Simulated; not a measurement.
Input (MP2/def2-TZVP):

Input for the program:
```yaml
crystal:
  periodic: [false, false, false]
  atoms:
    - {symbol: Au, position_ang: [-0.00126760, -0.00826380, -0.73958970]}
    - {symbol: Au, position_ang: [2.35265535, 0.00544869, 0.36574894]}
    - {symbol: Au, position_ang: [-2.35138774, 0.00281510, 0.37384076]}
basis:
  gaussian:
    orbitals: def2-TZVP
magnetization: {spin_polarized: true, initial_magnetization: 1}
correlation: {method: mp2, electrons: outside_noble_gas}
relax: {f_tol: 0.003, max_steps: 100}
```

Output:

```
Functional definition: HF
these checks for a lower state are left out or cut short: cluster_reference
integrals: 0.12 GiB planned
1221 factors; integrals over basis functions are off by at most 1.5e-4 eV
mean field: 0.79 GiB planned
mean field evaluation 1: about -11001.8347 eV, gradient 2.4e1 eV
mean field evaluation 2: about -11002.1182 eV, gradient 2.4e1 eV
mean field evaluation 4: about -11004.2557 eV, gradient 1.6e0 eV
mean field evaluation 8: about -11004.3388 eV, gradient 2.0e-1 eV
mean field evaluation 16: about -11004.3413 eV, gradient 2.1e-5 eV
mean field -11004.34129162 eV, -404.4020834567 hartree, gradient 2.9e-6 eV, S^2 0.845883; 2 other end points of the search recorded, 0 dependent functions left out
12 core orbitals not correlated
reference -11004.34129162 eV, -404.4020834567 hartree; 17, 16 occupied and 91, 92 virtual orbitals, 1221 factors
densities: 0.59 GiB planned
second order -24.90517812 eV of doubles, -0.00000000 eV of singles
the calculation of the forces begins
relax step   1: F+E_penalty+E_count = -11029.24646974 eV  Δ(F+E_penalty+E_count) = +0.000e0 eV  max|allowed force component| = 6.286e-1 eV/Å  Δτ_max = 0.0000 Å  (132 SCF iters, accepted)
these checks for a lower state are left out or cut short: starts, cluster_reference, orbital_swaps, neighbouring_geometries, increment
integrals: 0.12 GiB planned
1221 factors; integrals over basis functions are off by at most 1.3e-4 eV
mean field: 0.80 GiB planned
mean field evaluation 32: about -11004.0601 eV, gradient 1.4e0 eV
mean field -11004.07794187 eV, -404.3924055320 hartree, gradient 2.8e-6 eV, S^2 0.821503; 0 other end points of the search recorded, 0 dependent functions left out
12 core orbitals not correlated
reference -11004.07794187 eV, -404.3924055320 hartree; 17, 16 occupied and 91, 92 virtual orbitals, 1221 factors
densities: 0.59 GiB planned
second order -25.22078458 eV of doubles, -0.00000000 eV of singles
the calculation of the forces begins
relax step   2: F+E_penalty+E_count = -11029.29872645 eV  Δ(F+E_penalty+E_count) = -5.226e-2 eV  max|allowed force component| = 2.431e-1 eV/Å  Δτ_max = 0.0876 Å  (101 SCF iters, accepted)
these checks for a lower state are left out or cut short: starts, cluster_reference, orbital_swaps, neighbouring_geometries, increment
integrals: 0.12 GiB planned
1221 factors; integrals over basis functions are off by at most 1.4e-4 eV
mean field: 0.79 GiB planned
mean field -11004.17416129 eV, -404.3959415302 hartree, gradient 5.9e-6 eV, S^2 0.827315; 0 other end points of the search recorded, 0 dependent functions left out
12 core orbitals not correlated
reference -11004.17416129 eV, -404.3959415302 hartree; 17, 16 occupied and 91, 92 virtual orbitals, 1221 factors
densities: 0.59 GiB planned
second order -25.13046612 eV of doubles, -0.00000000 eV of singles
the calculation of the forces begins
relax step   3: F+E_penalty+E_count = -11029.30462741 eV  Δ(F+E_penalty+E_count) = -5.901e-3 eV  max|allowed force component| = 4.691e-2 eV/Å  Δτ_max = 0.0255 Å  (82 SCF iters, accepted)
these checks for a lower state are left out or cut short: starts, cluster_reference, orbital_swaps, neighbouring_geometries, increment
integrals: 0.12 GiB planned
1221 factors; integrals over basis functions are off by at most 1.4e-4 eV
mean field: 0.79 GiB planned
mean field evaluation 64: about -11004.1660 eV, gradient 4.2e-2 eV
mean field -11004.16601079 eV, -404.3956420050 hartree, gradient 7.6e-6 eV, S^2 0.826900; 0 other end points of the search recorded, 0 dependent functions left out
12 core orbitals not correlated
reference -11004.16601079 eV, -404.3956420050 hartree; 17, 16 occupied and 91, 92 virtual orbitals, 1221 factors
densities: 0.59 GiB planned
second order -25.13884738 eV of doubles, -0.00000000 eV of singles
the calculation of the forces begins
relax step   4: F+E_penalty+E_count = -11029.30485817 eV  Δ(F+E_penalty+E_count) = -2.308e-4 eV  max|allowed force component| = 1.945e-2 eV/Å  Δτ_max = 0.0085 Å  (97 SCF iters, accepted)
these checks for a lower state are left out or cut short: starts, cluster_reference, orbital_swaps, neighbouring_geometries, increment
integrals: 0.12 GiB planned
1221 factors; integrals over basis functions are off by at most 1.4e-4 eV
mean field: 0.79 GiB planned
mean field -11004.15984379 eV, -404.3954153720 hartree, gradient 7.7e-6 eV, S^2 0.826534; 0 other end points of the search recorded, 0 dependent functions left out
12 core orbitals not correlated
reference -11004.15984379 eV, -404.3954153720 hartree; 17, 16 occupied and 91, 92 virtual orbitals, 1221 factors
densities: 0.59 GiB planned
second order -25.14506099 eV of doubles, -0.00000000 eV of singles
the calculation of the forces begins
relax step   5: F+E_penalty+E_count = -11029.30490478 eV  Δ(F+E_penalty+E_count) = -4.661e-5 eV  max|allowed force component| = 3.182e-4 eV/Å  Δτ_max = 0.0033 Å  (94 SCF iters, accepted)
these checks for a lower state are left out or cut short: cluster_reference
integrals: 0.12 GiB planned
1221 factors; integrals over basis functions are off by at most 1.4e-4 eV
mean field: 0.79 GiB planned
mean field evaluation 96: about -11004.1598 eV, gradient 1.1e-4 eV
mean field -11004.15984379 eV, -404.3954153720 hartree, gradient 7.7e-6 eV, S^2 0.826534; 3 other end points of the search recorded, 0 dependent functions left out
12 core orbitals not correlated
reference -11004.15984379 eV, -404.3954153720 hartree; 17, 16 occupied and 91, 92 virtual orbitals, 1221 factors
densities: 0.59 GiB planned
second order -25.14506099 eV of doubles, -0.00000000 eV of singles
the calculation of the forces begins
Total energy: -11029.30490478 eV, -405.3194793193 hartree
Atom 0 at    -0.001197    -0.007802    -0.698277 Å, force     0.000001     0.000004     0.000318 eV/Å
Atom 1 at     2.295343     0.005186     0.345191 Å, force    -0.000101    -0.000002    -0.000159 eV/Å
Atom 2 at    -2.294147     0.002616     0.353086 Å, force     0.000100    -0.000002    -0.000159 eV/Å
Dipole moment:     0.000202     0.001316     0.117764 e Å
Checks for a lower state left out: cluster_reference
```

The spin state was set by rule; other spins were not relaxed.
